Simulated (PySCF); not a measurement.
Gas-phase reaction: SiO(OH)2 + H2O → Si(OH)4

Method: PySCF energies plus ideal-gas RRHO corrections (1 bar). † marks an energy on the PBE0/def2-TZVP geometry and frequencies; other levels use their own. CCSD(T) freezes the core. 6-31G* has spherical d functions here. All species are closed-shell singlets. B3LYP is the form with VWN-RPA correlation. SiO(OH)2: computed as isolated molecules; such fragments, hydroxides, amides, oligomers or adducts are transient or little studied in the gas. CCSD(T) isn't extrapolated to the basis-set limit.

ωB97M-V/def2-TZVP† gives ΔH°(298 K) = -297 kJ.

### Question
What do B3LYP/6-31G*, B3LYP/def2-TZVP†, CCSD(T)/def2-TZVPP† give?

### Answer
B3LYP/6-31G*: -288 kJ; B3LYP/def2-TZVP†: -275 kJ; CCSD(T)/def2-TZVPP†: -291 kJ. For scale, ΔH°(298 K) is -297 kJ at this level, -300 kJ at ωB97X-V/def2-TZVP†, and runs from -320 to -158 kJ over the 20 levels computed.
